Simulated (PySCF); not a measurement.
H₅Si₂, charge -1, singlet, at a GFN2-xTB geometry (in this run its highest filled SCF level lies above zero, so its values depend strongly on the basis, on diffuse functions most of all). Base run: DF-PBE/STO-3G in PySCF.

Input for PySCF:
```python
from pyscf import gto, scf, dft

mol = gto.M(
    atom='''
Si   -0.009761    0.207190    1.165552
Si    0.007602   -0.113785   -1.036668
H    -1.128046   -0.649014    1.687229
H     1.128244   -0.614468    1.699984
H     0.030934   -1.293999   -1.967317
H    -1.163634    0.607094   -1.618711
H     1.162724    0.642714   -1.605561
''',
    basis='sto-3g',
    charge=-1,
    spin=0,
    verbose=5,
)

mf = dft.RKS(mol)
mf.xc = 'pbe'
mf = mf.density_fit(auxbasis='def2-universal-jkfit')
mf.kernel()
mf.analyze()
```

Variants of this job, named by their change:

```tsv
change	basis functions	E (Eh)	HOMO (eV)	HOMO-LUMO gap (eV)
base	23	-574.75337	6.77	5.63
basis = pcseg-0	36	-580.95032	1.14	3.99
basis = 6-31G*	46	-581.62011	1.06	3.82
basis = pc-1	61	-581.67100	0.85	3.80
basis = def2-SVP	61	-581.47526	1.06	4.00
basis = 6-311G**	82	-581.68297	0.75	3.60
basis = def2-SVPD	88	-581.48459	0.74	3.20
basis = aug-cc-pVDZ	99	-581.66640	0.51	2.28
basis = 6-311+G(2d,p)	100	-581.69029	0.53	2.70
basis = cc-pVTZ	138	-581.69004	0.80	3.76
basis = cc-pV(T+d)Z	148	-581.69442	0.79	3.75
basis = def2-TZVPP	154	-581.68769	0.74	3.62
basis = aug-cc-pVTZ	215	-581.69520	0.49	2.17
```

Totals compare only among sets that treat the same electrons; sets with core potentials leave the core out.
